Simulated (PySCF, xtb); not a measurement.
GeH8N2Si, SMILES N[SiH2][NH][GeH3].

xtb with GFN2-xTB at its own geometry gives an orbital gap of 5.82 eV and a dipole moment of 1.37 D.

Geometry optimised at r2SCAN-D4/def2-SVP. This is a generated structure with no PubChem entry under its InChIKey; it may be hypothetical. One conformer was computed; it need not be the lowest.

Question: What does PBE/def2-TZVP in PySCF give? (The exact figures need the calculation; the answer reports its results.)

Answer: gap 5.44 eV (levels -5.81 and -0.36 eV), dipole 1.26 D.
